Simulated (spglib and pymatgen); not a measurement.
## LuPd in Pm-3m

Space group Pm-3m (No. 221); a = 3.4096 Å, b = 3.4096 Å, c = 3.4096 Å, α = 90.00°, β = 90.00°, γ = 90.00°

```tsv
atom	site	symmetry	x	y	z
Lu	1a	m-3m	0.0000	0.0000	0.0000
Pd	1b	m-3m	0.5000	0.5000	0.5000
```

Describe the stacking of atomic layers parallel to (001) and the surface mesh of an ideal cut.

Surface mesh 3.410 Å × 3.410 Å, angle 90.0°, area 11.63 Å². The stacking repeats (up to a lateral shift) every 3.410 Å. Layers (atoms within 0.1 Å grouped), per mesh:

```tsv
layer	height (Å)	atoms	gap to next (Å)
1	0.00	Pd	1.70
2	1.70	Lu	1.70
```

Coordinates from mp-2205 of the Materials Project (computed, not measured). Analysis: spglib and pymatgen, 0.01 Å.
